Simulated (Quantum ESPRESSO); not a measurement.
Electric field gradients in ScTl(MoO4)2

```yaml
crystal:
  lattice:
    - [5.80026, 0.00000, 0.00000]
    - [-2.90013, 5.02317, 0.00000]
    - [0.00000, 0.00000, 7.33539]
  atoms:
    - { symbol: Sc, position: [0.00000, 0.00000, 0.00000] }
    - { symbol: Tl, position: [0.00000, 0.00000, 0.50000] }
    - { symbol: Mo, position: [0.66667, 0.33333, 0.24916] }
    - { symbol: Mo, position: [0.33333, 0.66667, 0.75084] }
    - { symbol: O, position: [0.83417, 0.16583, 0.17134] }
    - { symbol: O, position: [0.16583, 0.83417, 0.82866] }
    - { symbol: O, position: [0.83417, 0.66834, 0.17134] }
    - { symbol: O, position: [0.16583, 0.33166, 0.82866] }
    - { symbol: O, position: [0.33166, 0.16583, 0.17134] }
    - { symbol: O, position: [0.66834, 0.83417, 0.82866] }
    - { symbol: O, position: [0.33333, 0.66667, 0.51703] }
    - { symbol: O, position: [0.66667, 0.33333, 0.48297] }
```
The geometry is a computed Materials Project entry, not a measured one. It is ScTl(MoO4)2 in P-3m1; whether this form has been observed was not checked. Stability against distortions was not tested. Forces on the atoms reach 0.76 eV/Å at this level. The run has no spin polarisation.

Principal values are ordered |Vxx| ≤ |Vyy| ≤ |Vzz|, η = (Vxx − Vyy)/Vzz, and C_Q = eQVzz/h is given by its size. Cores are frozen. Against all-electron runs on small test molecules, this scheme's |Vzz| missed by −11 % on Sc, +6 % on Mo, −2 to +6 % on O. Tl had no test against all-electron runs. Spin–orbit coupling is left out, a limit on Tl.

Quadrupole moments taken as inputs (sizes, barn, from the tables of PySCF and pymatgen): ⁴⁵Sc 0.22, ⁹⁵Mo 0.022, ¹⁷O 0.0256.

Question: What do the calculations give at each independent site (field gradients by a PBE PAW density (pw.x of a modified build of Quantum ESPRESSO, JTH datasets) with the all-electron reconstruction of Petrilli and co-workers, 22.5 Ha, k-mesh 5×5×3 through Γ)?

Answer: 
```tsv
site	site symmetry	Vzz (a.u.)	η_Q	∣C_Q∣ (MHz)
Sc (atom 1)	-3m	-0.113	0.00	5.85 (⁴⁵Sc)
Tl (atom 2)	-3m	-1.057	0.00	–
Mo (atoms 3, 4)	3m	0.194	0.00	1.00 (⁹⁵Mo)
O1 (atoms 5, 6, 7, 8, 9, 10)	m	0.242	0.32	1.46 (¹⁷O)
O2 (atoms 11, 12)	3m	under 0.02	–	under 0.12 (¹⁷O)
```
